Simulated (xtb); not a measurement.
xtb input (GFN2-xTB):

```bash
xtb mol.xyz --gfn 2 --sp --chrg -1 --uhf 0
```
mol.xyz:
```
5

B      0.01974253     0.02974738    -1.71195328
Na    -0.01462358    -0.02203431     1.26806862
H      1.21694813     0.03048893    -1.78254692
H     -0.57698069     1.06745601    -1.78521617
H     -0.57782073    -1.00430438    -1.82122535
```

Output:

```
           -------------------------------------------------
          |                Calculation Setup                |
           -------------------------------------------------

molecular fragmentation (1/2 indicates fragments):
11112
# atoms in fragment 1/2:     4     1
 fragment masses (1/2) :       35.82        1.01
CMA distance (Bohr)    :   4.425
constraining FC (au)   :  0.0500

           -------------------------------------------------
          |                 G F N 2 - x T B                 |
           -------------------------------------------------

        Reference                      10.1021/acs.jctc.8b01176
      * Hamiltonian:
        H0-scaling (s, p, d)           1.850000    2.230000    2.230000
        zeta-weighting                 0.500000
      * Dispersion:
        s8                             2.700000
        a1                             0.520000
        a2                             5.000000
        s9                             5.000000
      * Repulsion:
        kExp                           1.500000    1.000000
        rExp                           1.000000
      * Coulomb:
        alpha                          2.000000
        third order                    shell-resolved
        anisotropic                    true
        a3                             3.000000
        a5                             4.000000
        cn-shift                       1.200000
        cn-exp                         4.000000
        max-rad                        5.000000

          ...................................................
          :                      SETUP                      :
          :.................................................:
          :  # basis functions                  11          :
          :  # atomic orbitals                  11          :
          :  # shells                            7          :
          :  # electrons                         8          :
          :  max. iterations                   250          :
          :  Hamiltonian                  GFN2-xTB          :
          :  restarted?                      false          :
          :  GBSA solvation                  false          :
          :  PC potential                    false          :
          :  electronic temp.          300.0000000     K    :
          :  accuracy                    1.0000000          :
          :  -> integral cutoff          0.2500000E+02      :
          :  -> integral neglect         0.1000000E-07      :
          :  -> SCF convergence          0.1000000E-05 Eh   :
          :  -> wf. convergence          0.1000000E-03 e    :
          :  Broyden damping             0.4000000          :
          :  net charge                         -1          :
          :  unpaired electrons                  0          :
          ...................................................

 iter      E             dE          RMSdq      gap      omega  full diag
   1     -1.1385529 -0.113855E+01  0.415E+01    2.25       0.0  T
   2     -2.2273576 -0.108880E+01  0.349E+01    7.20       1.0  T
   3     -2.9515312 -0.724174E+00  0.110E+01    1.35       1.0  T
   4     -2.8824241  0.691072E-01  0.160E+01    1.20       1.0  T
   5     -3.0743778 -0.191954E+00  0.765E+00    1.00       1.0  T
   6     -2.9641589  0.110219E+00  0.154E+01    1.92       1.0  T
   7     -2.9546829  0.947597E-02  0.158E+01    2.05       1.0  T
   8     -2.9045190  0.501639E-01  0.899E+00    2.58       1.0  T
   9     -2.9233920 -0.188729E-01  0.880E+00    2.31       1.0  T
  10     -3.0442480 -0.120856E+00  0.377E+00    1.19       1.0  T
  11     -3.0439715  0.276516E-03  0.383E+00    1.20       1.0  T
  12     -3.0656305 -0.216590E-01  0.227E+00    1.10       1.0  T
  13     -3.0733693 -0.773872E-02  0.155E+00    1.06       1.0  T
  14     -3.0774665 -0.409724E-02  0.625E-01    1.04       1.0  T
  15     -3.0780191 -0.552600E-03  0.300E-01    1.03       1.0  T
  16     -3.0781688 -0.149664E-03  0.479E-03    1.03       9.3  T
  17     -3.0781686  0.214878E-06  0.230E-02    1.03       1.9  T
  18     -3.0781684  0.199614E-06  0.142E-02    1.03       3.1  T
  19     -3.0781688 -0.403466E-06  0.279E-03    1.03      16.0  T
  20     -3.0781688 -0.130349E-07  0.183E-04    1.03     244.4  T
  21     -3.0781688  0.313609E-09  0.540E-04    1.03      82.9  T

   *** convergence criteria satisfied after 21 iterations ***

         #    Occupation            Energy/Eh            Energy/eV
      -------------------------------------------------------------
         1        2.0000           -0.2618114              -7.1243
         2        2.0000           -0.1912786              -5.2050
         3        2.0000           -0.1912786              -5.2050
         4        2.0000           -0.0048104              -0.1309 (HOMO)
         5                          0.0329901               0.8977 (LUMO)
         6                          0.1382255               3.7613
         7                          0.1382255               3.7613
         8                          0.3076922               8.3727
         9                          0.5365470              14.6002
       ...                                ...                  ...
        11                          0.5472237              14.8907
      -------------------------------------------------------------
                  HL-Gap            0.0378005 Eh            1.0286 eV
             Fermi-level            0.0140899 Eh            0.3834 eV

 SCC (total)                   0 d,  0 h,  0 min,  0.003 sec
 SCC setup                      ...        0 min,  0.000 sec (  3.659%)
 Dispersion                     ...        0 min,  0.000 sec (  2.820%)
 classical contributions        ...        0 min,  0.000 sec (  0.759%)
 integral evaluation            ...        0 min,  0.000 sec (  6.987%)
 iterations                     ...        0 min,  0.002 sec ( 68.786%)
 molecular gradient             ...        0 min,  0.000 sec ( 13.757%)
 printout                       ...        0 min,  0.000 sec (  2.750%)

         :::::::::::::::::::::::::::::::::::::::::::::::::::::
         ::                     SUMMARY                     ::
         :::::::::::::::::::::::::::::::::::::::::::::::::::::
         :: total energy              -3.050534411533 Eh    ::
         :: gradient norm              0.021596466976 Eh/a0 ::
         :: HOMO-LUMO gap              1.028604888146 eV    ::
         ::.................................................::
         :: SCC energy                -3.078168587357 Eh    ::
         :: -> isotropic ES            0.145360305120 Eh    ::
         :: -> anisotropic ES         -0.002645935105 Eh    ::
         :: -> anisotropic XC          0.002740507295 Eh    ::
         :: -> dispersion             -0.004497622811 Eh    ::
         :: repulsion energy           0.027634175824 Eh    ::
         :: add. restraining           0.000000000000 Eh    ::
         :: total charge              -1.000000000000 e     ::
         :::::::::::::::::::::::::::::::::::::::::::::::::::::

           -------------------------------------------------
          |                Property Printout                |
           -------------------------------------------------

    * Orbital Energies and Occupations

         #    Occupation            Energy/Eh            Energy/eV
      -------------------------------------------------------------
         1        2.0000           -0.2618114              -7.1243
         2        2.0000           -0.1912786              -5.2050
         3        2.0000           -0.1912786              -5.2050
         4        2.0000           -0.0048104              -0.1309 (HOMO)
         5                          0.0329901               0.8977 (LUMO)
Note: The following floating-point exceptions are signalling: IEEE_DENORMAL
normal termination of xtb
         6                          0.1382255               3.7613
         7                          0.1382255               3.7613
         8                          0.3076922               8.3727
         9                          0.5365470              14.6002
        10                          0.5365470              14.6002
        11                          0.5472237              14.8907
      -------------------------------------------------------------
                  HL-Gap            0.0378005 Eh            1.0286 eV
             Fermi-level            0.0140899 Eh            0.3834 eV

     #   Z          covCN         q      C6AA      α(0)
     1   5 B        3.090     0.171    18.624     7.198
     2  11 Na       0.309    -0.320  1306.110   147.198
     3   1 H        0.927    -0.283    19.869     6.970
     4   1 H        0.927    -0.283    19.869     6.970
     5   1 H        0.927    -0.283    19.869     6.970

 Mol. C6AA /au·bohr⁶  :       2491.625819
 Mol. C8AA /au·bohr⁸  :     217123.544491
 Mol. α(0) /au        :        175.307197

Wiberg/Mayer (AO) data.
largest (>0.10) Wiberg bond orders for each atom

 ---------------------------------------------------------------------------
     #   Z sym  total        # sym  WBO       # sym  WBO       # sym  WBO
 ---------------------------------------------------------------------------
     1   5 B    3.634 --     4 H    0.914     3 H    0.914     5 H    0.914
                             2 Na   0.891
     2  11 Na   0.890 --     1 B    0.891
     3   1 H    0.920 --     1 B    0.914
     4   1 H    0.920 --     1 B    0.914
     5   1 H    0.920 --     1 B    0.914
 ---------------------------------------------------------------------------

Topologies differ in total number of bonds
Writing topology from bond orders to xtbtopo.mol

molecular dipole:
                 x           y           z       tot (Debye)
 q only:       -0.018      -0.027       1.566
   full:       -0.003      -0.004       0.251       0.638
molecular quadrupole (traceless):
                xx          xy          yy          xz          yz          zz
 q only:        3.840      -0.002       3.838       0.133       0.200      -7.677
  q+dip:        6.928      -0.004       6.925       0.240       0.361     -13.853
   full:        6.571      -0.004       6.567       0.227       0.343     -13.138

           -------------------------------------------------
          | TOTAL ENERGY               -3.050534411533 Eh   |
          | GRADIENT NORM               0.021596466976 Eh/α |
          | HOMO-LUMO GAP               1.028604888146 eV   |
           -------------------------------------------------

------------------------------------------------------------------------
------------------------------------------------------------------------
 total:
 SCF:
```

It need not be the lowest isomer of its formula.
